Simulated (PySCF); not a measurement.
Gas-phase reaction: 6 AlH(CH3)2 = 4 Al(CH3)3 + Al2H6

Computed with PySCF and rigid-rotor harmonic-oscillator thermochemistry at 1 bar. † marks an energy on the PBE0/def2-TZVP geometry and frequencies; other levels use their own. MP2 and CCSD(T) freeze the core. 6-31G* has spherical d functions here. All species are closed-shell singlets. B3LYP is the form with VWN-RPA correlation. Methyl groups turn as free rotors in AlH(CH3)2, Al(CH3)3. AlH(CH3)2, Al2H6: computed as isolated molecules; such fragments, hydroxides, amides, oligomers or adducts are transient or little studied in the gas. MP2 isn't extrapolated to the basis-set limit; its ΔH°(298 K) is -132.9 kJ in def2-SVP and -143.2 kJ in def2-TZVPP. CCSD(T) isn't extrapolated to the basis-set limit. The harmonic model lacks anharmonicity and excited electronic states, which grow with temperature; levels with a mode under 35 cm⁻¹ are left out.

ΔH° and ΔS° at 298 K: B3LYP/6-31G* -114 kJ, -200 J/K; CCSD(T)/def2-SVP† -135 kJ, -199 J/K; HF/def2-TZVP† -100 kJ, -199 J/K; M06-2X/def2-TZVP† -148 kJ, -199 J/K; MP2/def2-TZVPP† -143 kJ, -199 J/K; PBE0/def2-SVP† -141 kJ, -199 J/K.

### Question
With the heat capacities included, give log10 K (1 bar) at 600, 1400, 1600, 1800, 2500 K from B3LYP/6-31G*, CCSD(T)/def2-SVP†, HF/def2-TZVP†, M06-2X/def2-TZVP†, MP2/def2-TZVPP†, PBE0/def2-SVP†.

### Answer
```csv
T (K),B3LYP/6-31G*,CCSD(T)/def2-SVP†,HF/def2-TZVP†,M06-2X/def2-TZVP†,MP2/def2-TZVPP†,PBE0/def2-SVP†
600,-0.5,1.5,-1.6,2.6,2.2,2.0
1400,-5.8,-5.0,-6.3,-4.5,-4.7,-4.7
1600,-6.3,-5.5,-6.7,-5.1,-5.3,-5.3
1800,-6.6,-6.0,-7.0,-5.6,-5.7,-5.8
2500,-7.3,-6.9,-7.6,-6.6,-6.7,-6.7
```
